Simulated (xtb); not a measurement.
CCl$_{2}$F$_{2}$, charge +2, singlet, geometry from GFN2-xTB of the parent state (a state made from the parent by changing its charge); GFN2-xTB (xtb).

xtb was given this input:
```
$ xtb mol.xyz --gfn 2 --chrg 2 --uhf 0 --json

# file mol.xyz
5

F     -0.07568153    -1.18441871    -1.00793111
C     -0.02772612    -0.33888056     0.01794289
F     -0.10865886    -1.06866927     1.12722657
Cl    -1.40522901     0.77404077    -0.06366532
Cl     1.51260667     0.53837542    -0.00582389
```

Problem. Predict the main parts of the log of this xtb run.

Solution. 
```
   ID    Z sym.   atoms
    1    9 F      1, 3
    2    6 C      2
    3   17 Cl     4, 5

           -------------------------------------------------
          |                Calculation Setup                |
           -------------------------------------------------

           -------------------------------------------------
          |                 G F N 2 - x T B                 |
           -------------------------------------------------

          ...................................................
          :                      SETUP                      :
          :.................................................:
          :  # basis functions                  32          :
          :  # atomic orbitals                  30          :
          :  # shells                           12          :
          :  # electrons                        30          :
          :  max. iterations                   250          :
          :  Hamiltonian                  GFN2-xTB          :
          :  restarted?                      false          :
          :  GBSA solvation                  false          :
          :  PC potential                    false          :
          :  electronic temp.          300.0000000     K    :
          :  accuracy                    1.0000000          :
          :  -> integral cutoff          0.2500000E+02      :
          :  -> integral neglect         0.1000000E-07      :
          :  -> SCF convergence          0.1000000E-05 Eh   :
          :  -> wf. convergence          0.1000000E-03 e    :
          :  Broyden damping             0.4000000          :
          :  net charge                          2          :
          :  unpaired electrons                  0          :
          ...................................................

 iter      E             dE          RMSdq      gap      omega  full diag
   1    -19.0593163 -0.190593E+02  0.105E+01    0.22       0.0  T
   2    -19.2285504 -0.169234E+00  0.320E+00    0.02       1.0  T
   3    -19.2266429  0.190748E-02  0.255E+00    0.01       1.0  T
   4    -19.2256546  0.988289E-03  0.399E+00    0.11       1.0  T
   5    -19.2348102 -0.915555E-02  0.231E+00    0.07       1.0  T
   6    -19.0955965  0.139214E+00  0.555E+00    0.04       1.0  T
   7    -19.2418958 -0.146299E+00  0.812E-01    0.04       1.0  T
   8    -19.1271570  0.114739E+00  0.479E+00    0.02       1.0  T
   9    -19.2383052 -0.111148E+00  0.180E+00    0.07       1.0  T
  10    -19.2408551 -0.254995E-02  0.923E-01    0.03       1.0  T
  11    -19.2408100  0.451376E-04  0.934E-01    0.03       1.0  T
  12    -19.2436078 -0.279783E-02  0.252E-01    0.04       1.0  T
  13    -19.2437190 -0.111158E-03  0.138E-01    0.04       1.0  T
  14    -19.2437708 -0.518065E-04  0.605E-02    0.04       1.0  T
  15    -19.2437772 -0.643444E-05  0.440E-02    0.04       1.0  T
  16    -19.2437838 -0.660401E-05  0.196E-02    0.04       2.3  T
  17    -19.2437828  0.100278E-05  0.273E-02    0.04       1.6  T
  18    -19.2437848 -0.194641E-05  0.128E-02    0.04       3.5  T
  19    -19.2437853 -0.560919E-06  0.597E-04    0.04      74.9  T
  20    -19.2437853  0.952237E-09  0.774E-04    0.04      57.8  T

   *** convergence criteria satisfied after 20 iterations ***

         :::::::::::::::::::::::::::::::::::::::::::::::::::::
         ::                     SUMMARY                     ::
         :::::::::::::::::::::::::::::::::::::::::::::::::::::
         :: total energy             -19.212558518519 Eh    ::
         :: gradient norm              0.090024996782 Eh/a0 ::
         :: HOMO-LUMO gap              0.040880318035 eV    ::
         ::.................................................::
         :: SCC energy               -19.243784994225 Eh    ::
         :: -> isotropic ES            0.560864197695 Eh    ::
         :: -> anisotropic ES          0.001568762025 Eh    ::
         :: -> anisotropic XC         -0.022020654188 Eh    ::
         :: -> dispersion             -0.002736228116 Eh    ::
         :: repulsion energy           0.031226475706 Eh    ::
         :: add. restraining           0.000000000000 Eh    ::
         :: total charge               2.000000000000 e     ::
         :::::::::::::::::::::::::::::::::::::::::::::::::::::

           -------------------------------------------------
          |                Property Printout                |
           -------------------------------------------------

    * Orbital Energies and Occupations

         #    Occupation            Energy/Eh            Energy/eV
      -------------------------------------------------------------
         1        2.0000           -1.5603694             -42.4598
       ...           ...                  ...                  ...
         3        2.0000           -1.3794373             -37.5364
         4        2.0000           -1.3665998             -37.1871
         5        2.0000           -1.1852664             -32.2527
         6        2.0000           -1.1450022             -31.1571
         7        2.0000           -1.1281956             -30.6998
         8        2.0000           -1.1193431             -30.4589
         9        2.0000           -1.0364975             -28.2045
        10        2.0000           -1.0363581             -28.2007
        11        2.0000           -1.0215865             -27.7988
        12        1.9995           -1.0177453             -27.6943
        13        1.9824           -1.0144289             -27.6040
        14        1.9116           -1.0128598             -27.5613
        15        1.4280           -1.0108083             -27.5055 (HOMO)
        16        0.6785           -1.0093060             -27.4646 (LUMO)
        17                         -0.7488715             -20.3778
        18                         -0.6923566             -18.8400
        19                         -0.5660530             -15.4031
        20                         -0.5500088             -14.9665
        21                         -0.5374427             -14.6246
        22                         -0.5366580             -14.6032
        23                         -0.5357259             -14.5778
        24                         -0.5351716             -14.5628
        25                         -0.5349035             -14.5555
        26                         -0.5344503             -14.5431
       ...                                ...                  ...
        30                         -0.3855507             -10.4914
      -------------------------------------------------------------
                  HL-Gap            0.0015023 Eh            0.0409 eV
             Fermi-level           -1.0099392 Eh          -27.4818 eV

     #   Z          covCN         q      C6AA      α(0)
     1   9 F        0.846     0.063     8.839     3.512
     2   6 C        3.345     0.427    17.959     6.691
     3   9 F        0.846     0.063     8.839     3.512
     4  17 Cl       1.068     0.723    80.091    13.692
     5  17 Cl       1.068     0.723    80.091    13.692

 Mol. C6AA /au·bohr⁶  :        779.948347
 Mol. C8AA /au·bohr⁸  :      26343.761190
 Mol. α(0) /au        :         41.099037

Wiberg/Mayer (AO) data.
largest (>0.10) Wiberg bond orders for each atom

 ---------------------------------------------------------------------------
     #   Z sym  total        # sym  WBO       # sym  WBO       # sym  WBO
 ---------------------------------------------------------------------------
     1   9 F    1.265 --     2 C    1.069
     2   6 C    3.934 --     1 F    1.069     3 F    1.069     4 Cl   0.898
                             5 Cl   0.898
     3   9 F    1.265 --     2 C    1.069
     4  17 Cl   1.474 --     2 C    0.898     5 Cl   0.436
     5  17 Cl   1.474 --     2 C    0.898     4 Cl   0.436
 ---------------------------------------------------------------------------

Topologies differ in total number of bonds
Writing topology from bond orders to xtbtopo.mol

molecular dipole:
                 x           y           z       tot (Debye)
 q only:        0.102       1.250      -0.066
   full:        0.137       1.680      -0.089       4.289
molecular quadrupole (traceless):
                xx          xy          yy          xz          yz          zz
 q only:        9.226      -0.968      -2.724       0.296      -0.221      -6.502
  q+dip:       15.353      -1.679      -5.355       0.483      -0.279      -9.998
   full:       15.779      -1.699      -5.193       0.500      -0.320     -10.586

           -------------------------------------------------
          | TOTAL ENERGY              -19.212558518519 Eh   |
          | GRADIENT NORM               0.090024996782 Eh/α |
          | HOMO-LUMO GAP               0.040880318035 eV   |
           -------------------------------------------------

normal termination of xtb
```
